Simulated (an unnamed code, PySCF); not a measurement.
Reaction (SMILES): [AlH2] (AlH2) → [AlH2] (AlH2) as singlet, charge -1 (an electron is taken up)
Structures are relaxed separately at B3LYP-D3(BJ)/def2-TZVP in the unnamed code. Unstable Hartree-Fock reference: [AlH2] (AlH2) as singlet, charge -1. A spin state is the lowest found, not a proven ground state.

Property: adiabatic electron affinity (0 K, with B3LYP-D3(BJ) harmonic zero-point energies from PySCF), positive where the reaction releases energy, in eV. Valence correlation only, unless marked. UHF or UKS for open shells. No spin-orbit coupling. No relativistic terms. Anions need diffuse functions: aug- sets have them; def2-D sets add few; the other sets have none. CBS marks a two-point X^-3 extrapolation of the correlation energy; Hartree-Fock from the larger set.

```
level           program  adiabatic electron affinity (eV)
--------------  -------  --------------------------------
HF/def2-QZVPPD  unnamed                              0.02
PBE/def2-TZVPD  unnamed                              0.98
```

### Question
What does CCSD(T)/CBS(aug-cc-pV(T+d)Z,aug-cc-pV(Q+d)Z) (unnamed code) give?

### Answer
1.10 eV, so PBE/def2-TZVPD differs from it by -0.12 eV.
